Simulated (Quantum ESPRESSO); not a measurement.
```xyz
10
Lattice="0.0000 5.5422 5.5422 5.5422 0.0000 5.5422 5.5422 5.5422 0.0000" Properties=species:S:1:pos:R:3 pbc="T T T"
K      5.5422     5.5422     5.5422
Cs     8.3134     8.3134     8.3134
Cs     2.7711     2.7711     2.7711
Sc     0.0000     0.0000     0.0000
Cl     2.5041     5.5422     5.5422
Cl     8.5804     5.5422     5.5422
Cl     5.5422     2.5041     5.5422
Cl     5.5422     8.5804     5.5422
Cl     5.5422     5.5422     2.5041
Cl     5.5422     5.5422     8.5804
```
The cell comes from the Materials Project (a computed structure). It is Cs2KScCl6 in Fm-3m; whether this form has been observed was not checked. Stability against distortions was not tested. The run has no spin polarisation.

A lattice sum over point charges, one formal value an element (Cs +1, K +1, Sc +3, Cl -1), with no Sternheimer factor, costs far less than a self-consistent run. Taken along the main axis of each site's self-consistent tensor, it gives:

```tsv
site	V along that axis, point charges (a.u.)
Cl (atoms 5, 6, 7, 8, 9, 10)	0.048
```

Q: How do the values of PBE PAW (JTH datasets; density from pw.x of a modified build of Quantum ESPRESSO, gradients reconstructed from it by a script) compare?

A: 
```
site  Vzz, PAW (a.u.)  PAW over point charges
----  ---------------  ----------------------
Cl              0.528                      11
```
  Cores are frozen. Against all-electron runs on small test molecules, this scheme's |Vzz| missed by −3 to −9 % on Cl.
